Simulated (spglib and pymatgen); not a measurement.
Simulated powder pattern, Fe Kα, λ = 1.93735 Å (kinematic, ideal powder, no thermal factors, no anomalous dispersion; the 14 strongest lines at most, above 1 %, up to 2θ = 90°):

```tsv
2θ (°)	I/Imax (%)
18.97	41
20.05	40
27.96	55
29.80	41
30.31	52
30.82	71
34.94	48
35.62	51
35.64	49
36.38	59
36.65	54
37.87	100
38.30	58
38.98	71
```

### Question
Pick the candidate that matches the pattern.
A. Rb8Nd(AsS4)4, I222 (No. 23), a = 9.2873 Å, b = 10.3514 Å, c = 19.3323 Å, α = β = γ = 90.00°
B. Rb4Mn(AsS4)2, P-1 (No. 2), a = 9.1210 Å, b = 9.2542 Å, c = 11.2334 Å, α = 105.71°, β = 104.14°, γ = 92.78°
C. Rb2Mn(PS3)2, P2₁/c (No. 14), a = 6.1830 Å, b = 12.5858 Å, c = 9.2347 Å, α = γ = 90.00°, β = 123.68°

### Answer
B, Rb4Mn(AsS4)2, P-1 (No. 2), a = 9.1210 Å, b = 9.2542 Å, c = 11.2334 Å, α = 105.71°, β = 104.14°, γ = 92.78°

Other candidates: Rb8Nd(AsS4)4, DFT-relaxed, Materials Project mp-1219658; Rb2Mn(PS3)2, DFT-relaxed, Materials Project mp-559643.

Structure: Materials Project mp-1219636, relaxed with DFT. Analysis: spglib and pymatgen, 0.01 Å.
